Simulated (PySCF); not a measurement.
Gas-phase reaction: SiH₂Cl₂ + 2 F₂ + SiH₄ = 2 SiHCl + 4 HF

Method: PySCF energies plus ideal-gas RRHO corrections (1 bar). † marks an energy on the PBE0/def2-TZVP geometry and frequencies. MP2 and CCSD(T) freeze the core. All species are closed-shell singlets. SiHCl: computed as isolated molecules; such fragments, hydroxides, amides, oligomers or adducts are transient or little studied in the gas. MP2 isn't extrapolated to the basis-set limit; its ΔH°(298 K) is -646.8 kJ in def2-SVP and -718.7 kJ in def2-TZVPP. CCSD(T) isn't extrapolated to the basis-set limit; its ΔH°(298 K) is -618.5 kJ in def2-SVP and -680.2 kJ in def2-TZVPP. The harmonic model lacks anharmonicity and excited electronic states, which grow with temperature; levels with a mode under 35 cm⁻¹ are left out.

ΔH° and ΔS° at 298 K: CCSD(T)/def2-TZVPP† -680 kJ, 302 J/K; HF/def2-TZVP† -724 kJ, 302 J/K; MP2/def2-SVP† -647 kJ, 302 J/K; PBE/def2-TZVP† -602 kJ, 302 J/K.

With the heat capacities included, give log10 K (1 bar) at 500, 800, 1400, 1600, 2000 K from CCSD(T)/def2-TZVPP†, HF/def2-TZVP†, MP2/def2-SVP†, PBE/def2-TZVP†.


```json
[
 {"T (K)": "500", "CCSD(T)/def2-TZVPP†": "87.0", "HF/def2-TZVP†": "91.6", "MP2/def2-SVP†": "83.5", "PBE/def2-TZVP†": "78.8"},
 {"T (K)": "800", "CCSD(T)/def2-TZVPP†": "60.5", "HF/def2-TZVP†": "63.3", "MP2/def2-SVP†": "58.3", "PBE/def2-TZVP†": "55.3"},
 {"T (K)": "1400", "CCSD(T)/def2-TZVPP†": "41.3", "HF/def2-TZVP†": "42.9", "MP2/def2-SVP†": "40.1", "PBE/def2-TZVP†": "38.4"},
 {"T (K)": "1600", "CCSD(T)/def2-TZVPP†": "38.1", "HF/def2-TZVP†": "39.5", "MP2/def2-SVP†": "37.0", "PBE/def2-TZVP†": "35.5"},
 {"T (K)": "2000", "CCSD(T)/def2-TZVPP†": "33.4", "HF/def2-TZVP†": "34.6", "MP2/def2-SVP†": "32.6", "PBE/def2-TZVP†": "31.4"}
]
```
